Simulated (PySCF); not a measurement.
B(H)(NCO)(OH) (CH2BNO2), SMILES O=C=NBO. Heavy atoms are numbered as in [BH:1]([N:3]=[C:4]=[O:5])[OH:6]. Hydrogens are named by the atom that carries them.

Coordinates come from a B3LYP-D3(BJ)/def2-SVP optimisation. Other conformers were not sampled.

Calculation: B3LYP/def2-TZVP in PySCF.

ESP charges are fitted to the potential on shells at 1.4 to 2.0 van der Waals radii. Atomic charges (e), one atom of each kind:

| atom | ESP fit | Mulliken | meta-Löwdin | IAO |
|---|---|---|---|---|
| B1 (BH) | 0.62 | 0.19 | 0.28 | 0.35 |
| H on B1 | -0.11 | -0.01 | 0.00 | 0.00 |
| N3 | -0.58 | -0.18 | -0.32 | -0.40 |
| C4 | 0.65 | 0.26 | 0.51 | 0.56 |
| O5 | -0.37 | -0.20 | -0.34 | -0.36 |
| O6 (OH) | -0.64 | -0.38 | -0.48 | -0.52 |
| H on O6 | 0.44 | 0.32 | 0.35 | 0.37 |

**Question.** Give the Mayer and Wiberg (Löwdin basis) orders of the bonds. (An estimate is asked for; the answer gives what the named calculation found.)

**Answer.** 
```
bond   Mayer  Wiberg
-----  -----  ------
B1–N3   1.11    1.49
N3–C4   2.09    2.34
C4–O5   2.11    2.84
B1–O6   1.39    2.08
```
